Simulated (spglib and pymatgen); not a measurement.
**Li$_{2}$MnO$_{3}$: one structure**

```
CELL_PARAMETERS angstrom
      2.45200    -4.24024     0.00000
      2.45200     4.24024     0.00000
     -1.65872     0.00000     4.70006
ATOMIC_POSITIONS crystal
  Li 0.50000 0.50000 0.00000
  Li 0.00000 0.00000 0.50000
  Li 0.33875 0.66125 0.50000
  Li 0.66125 0.33875 0.50000
  Mn 0.83289 0.16711 0.00000
  Mn 0.16711 0.83289 0.00000
  O  0.22026 0.22026 0.22767
  O  0.77974 0.77974 0.77233
  O  0.93191 0.57569 0.22461
  O  0.06809 0.42431 0.77539
  O  0.42431 0.06809 0.77539
  O  0.57569 0.93191 0.22461
```

Question: Compute the reciprocal basis b1, b2, b3 (a_i·b_j = 2π δ_ij).

Answer: rows in 1/Å:
```
 1.2812  -0.7409   0.4522
 1.2812   0.7409   0.4522
 0.0000   0.0000   1.3368
```

Zone volume 2.538 Å⁻³.

Question: Reduce the Γ-centred 6×6×6 Monkhorst–Pack mesh by symmetry and time reversal: how many points are left?

Answer: 68 of 216.

The structure is the DFT-relaxed one (GGA, GGA+U or r2SCAN) of Materials Project entry mp-18988. Worked out with spglib and pymatgen to 0.01 Å.
